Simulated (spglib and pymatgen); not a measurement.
Space group Pnna (No. 52); a = 7.719 Å, b = 10.362 Å, c = 10.309 Å, α = β = γ = 90.00°

```
atom  site  symmetry       x       y       z
----  ----  --------  ------  ------  ------
K       4d       2..  0.3249  0.2500  0.2500
Fe      4c       ..2  0.7500  0.0000  0.1808
Br      8e         1  0.6672  0.1767  0.0529
Br      8e         1  0.4902  0.0458  0.6864
```

Task: Treat the ions as point charges K +1, Fe +3, Br -1: what are the Madelung potentials and the lattice sum per formula unit?

Result: Ewald energy -56.19 eV per KFeBr4 (-5422 kJ/mol). Potentials: K (4d) -7.95 V, Fe (4c) -21.81 V, Br (8e at 0.667, 0.177, 0.053) 10.33 V, Br (8e at 0.490, 0.046, 0.686) 9.17 V (zero of potential: the cell average). This is the point-charge term alone, without repulsion, polarisation or covalency.

Coordinates from mp-1211520 of the Materials Project (computed, not measured). Analysis: spglib and pymatgen, 0.01 Å.
